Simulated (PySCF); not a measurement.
Gas-phase reaction: TaCl3NH + O = TaOCl3 + NH

Computed with PySCF (xtb for GFN2) and rigid-rotor harmonic-oscillator thermochemistry at 1 bar. † marks an energy on the PBE0/def2-TZVP geometry and frequencies; other levels use their own. CCSD(T) freezes the core. Open shells (unrestricted): O (multiplicity 3, electronic degeneracy 9), NH (multiplicity 3); the rest are closed-shell singlets. GFN2 has no spin-polarisation term. Spin-orbit splitting is ignored; it lowers the true energy and changes the entropy of O. B3LYP is the form with VWN-RPA correlation. Ta: scalar-relativistic def2 core potential, no spin-orbit coupling. TaCl3NH: computed as isolated molecules; such fragments, hydroxides, amides, oligomers or adducts are transient or little studied in the gas. CCSD(T) isn't extrapolated to the basis-set limit; its ΔH°(298 K) is -154.0 kJ in def2-SVP and -164.9 kJ in def2-TZVPP. The harmonic model lacks anharmonicity and excited electronic states, which grow with temperature; levels with a mode under 35 cm⁻¹ are left out. Soft modes under 120 cm⁻¹ make the harmonic entropy rough for TaCl3NH, TaOCl3.

ΔH° and ΔS° at 298 K: B3LYP/def2-TZVP† -173 kJ, 13 J/K; BLYP/def2-TZVP† -191 kJ, 13 J/K; CCSD(T)/def2-TZVPP† -165 kJ, 13 J/K; GFN2-xTB -239 kJ, 12 J/K; M06-2X/def2-TZVP† -159 kJ, 13 J/K.

Question: With the heat capacities included, give log10 K (1 bar) at 800, 1200, 1400, 1600, 2000 K from B3LYP/def2-TZVP†, BLYP/def2-TZVP†, CCSD(T)/def2-TZVPP†, GFN2-xTB, M06-2X/def2-TZVP†.

Answer: 
```
T (K)  B3LYP/def2-TZVP†  BLYP/def2-TZVP†  CCSD(T)/def2-TZVPP†  GFN2-xTB  M06-2X/def2-TZVP†
-----  ----------------  ---------------  -------------------  --------  -----------------
800                11.9             13.1                 11.4      16.2               11.0
1200                8.1              8.9                  7.7      10.9                7.5
1400                7.0              7.6                  6.7       9.4                6.4
1600                6.1              6.7                  5.9       8.3                5.7
2000                4.9              5.4                  4.7       6.6                4.6
```
